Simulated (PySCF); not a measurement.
Gas-phase reaction: Sn2O2 + 4 H + 2 O ⇌ 2 Sn(OH)2

Energies from PySCF (xtb for GFN2), thermal terms from the rigid-rotor harmonic-oscillator model, ideal gas at 1 bar. † marks an energy on the PBE0/def2-TZVP geometry and frequencies; other levels use their own. MP2 freezes the core. Open shells (unrestricted): H (multiplicity 2), O (multiplicity 3, electronic degeneracy 9); the rest are closed-shell singlets. GFN2 has no spin-polarisation term. Spin-orbit splitting is ignored; it lowers the true energy and changes the entropy of O. Sn: scalar-relativistic def2 core potential, no spin-orbit coupling. Sn2O2, Sn(OH)2: computed as isolated molecules; such fragments, hydroxides, amides, oligomers or adducts are transient or little studied in the gas. MP2 isn't extrapolated to the basis-set limit; its ΔH°(298 K) is -1721.8 kJ in def2-SVP and -1851.6 kJ in def2-TZVPP. The harmonic model lacks anharmonicity and excited electronic states, which grow with temperature; levels with a mode under 35 cm⁻¹ are left out. Internal rotation in Sn(OH)2 is treated as a harmonic vibration of one conformer, which makes the entropy rough.

ΔH° and ΔS° at 298 K: GFN2-xTB -2821 kJ, -497 J/K; MP2/def2-TZVPP† -1852 kJ, -506 J/K; PBE0/def2-SVP† -1800 kJ, -506 J/K; r2SCAN/def2-TZVP† -1857 kJ, -506 J/K; LDA/def2-TZVP† -2170 kJ, -506 J/K.

Question: With the heat capacities included, give log10 K (1 bar) at 500, 1000, 1200, 1600, 2500 K from GFN2-xTB, MP2/def2-TZVPP†, PBE0/def2-SVP†, r2SCAN/def2-TZVP†, LDA/def2-TZVP†.

Answer: 
```json
[
 {"T (K)": "500", "GFN2-xTB": "268.5", "MP2/def2-TZVPP†": "166.7", "PBE0/def2-SVP†": "161.3", "r2SCAN/def2-TZVP†": "167.3", "LDA/def2-TZVP†": "200.0"},
 {"T (K)": "1000", "GFN2-xTB": "120.4", "MP2/def2-TZVPP†": "69.2", "PBE0/def2-SVP†": "66.5", "r2SCAN/def2-TZVP†": "69.5", "LDA/def2-TZVP†": "85.9"},
 {"T (K)": "1200", "GFN2-xTB": "95.7", "MP2/def2-TZVPP†": "52.9", "PBE0/def2-SVP†": "50.6", "r2SCAN/def2-TZVP†": "53.1", "LDA/def2-TZVP†": "66.7"},
 {"T (K)": "1600", "GFN2-xTB": "64.7", "MP2/def2-TZVPP†": "32.4", "PBE0/def2-SVP†": "30.7", "r2SCAN/def2-TZVP†": "32.6", "LDA/def2-TZVP†": "42.8"},
 {"T (K)": "2500", "GFN2-xTB": "31.1", "MP2/def2-TZVPP†": "10.2", "PBE0/def2-SVP†": "9.1", "r2SCAN/def2-TZVP†": "10.3", "LDA/def2-TZVP†": "16.8"}
]
```
